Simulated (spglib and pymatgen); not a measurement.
```
Ba3(BO3)2
1.0
    4.78742     2.76402     4.50890
   -4.78742     2.76402     4.50890
    0.00000    -5.52804     4.50890
Ba B O
6 4 12
Direct
  0.09828   0.40172   0.75000
  0.90172   0.59828   0.25000
  0.75000   0.09828   0.40172
  0.25000   0.90172   0.59828
  0.40172   0.75000   0.09828
  0.59828   0.25000   0.90172
  0.88599   0.88599   0.88599
  0.11401   0.11401   0.11401
  0.61401   0.61401   0.61401
  0.38599   0.38599   0.38599
  0.02934   0.73819   0.89165
  0.97066   0.26181   0.10835
  0.89165   0.02934   0.73819
  0.10835   0.97066   0.26181
  0.73819   0.89165   0.02934
  0.26181   0.10835   0.97066
  0.60835   0.76181   0.47066
  0.39165   0.23819   0.52934
  0.76181   0.47066   0.60835
  0.23819   0.52934   0.39165
  0.47066   0.60835   0.76181
  0.52934   0.39165   0.23819
```

Task: Give the reciprocal lattice vectors (with 2π) and the volume of the Brillouin zone.

Result: rows in 1/Å:
```
 0.6562   0.3789   0.4645
-0.6562   0.3789   0.4645
 0.0000  -0.7577   0.4645
```

Zone volume 0.6929 Å⁻³.

Task: Reduce the Γ-centred 4×4×4 Monkhorst–Pack mesh by symmetry and time reversal: how many points are left?

Result: 13 of 64.

Structure: Materials Project mp-755417, relaxed with DFT. Analysis: spglib and pymatgen, 0.01 Å.
